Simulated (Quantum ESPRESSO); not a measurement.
```xyz
10
Lattice="0.0000 4.6996 4.6996 4.6996 0.0000 4.6996 4.6996 4.6996 0.0000" Properties=species:S:1:pos:R:3 pbc="T T T"
Rb     7.0493     7.0493     7.0493
Rb     2.3498     2.3498     2.3498
Sc     0.0000     0.0000     0.0000
Tl     4.6996     4.6996     4.6996
F      2.0365     4.6996     4.6996
F      7.3626     4.6996     4.6996
F      4.6996     2.0365     4.6996
F      4.6996     7.3626     4.6996
F      4.6996     4.6996     2.0365
F      4.6996     4.6996     7.3626
```
The geometry is a computed Materials Project entry, not a measured one. It is Rb2ScTlF6 in Fm-3m; whether this form has been observed was not checked. Stability against distortions was not tested. The run has no spin polarisation.

A lattice sum over point charges, one formal value an element (Rb +1, Sc +3, Tl +1, F -1), with no Sternheimer factor, costs far less than a self-consistent run. Taken along the main axis of each site's self-consistent tensor, it gives:

| site | V along that axis, point charges (a.u.) |
|---|---|
| F (atoms 5, 6, 7, 8, 9, 10) | 0.089 |

### Question
How do the values of PBE PAW (JTH datasets; density from pw.x of a modified build of Quantum ESPRESSO, gradients reconstructed from it by a script) compare?

### Answer
| site | Vzz, PAW (a.u.) | PAW over point charges |
|---|---|---|
| F | 0.271 | 3.0 |
  Cores are frozen. Against all-electron runs on small test molecules, this scheme's |Vzz| missed by −6 to +4 % (−29 % in KF) on F.
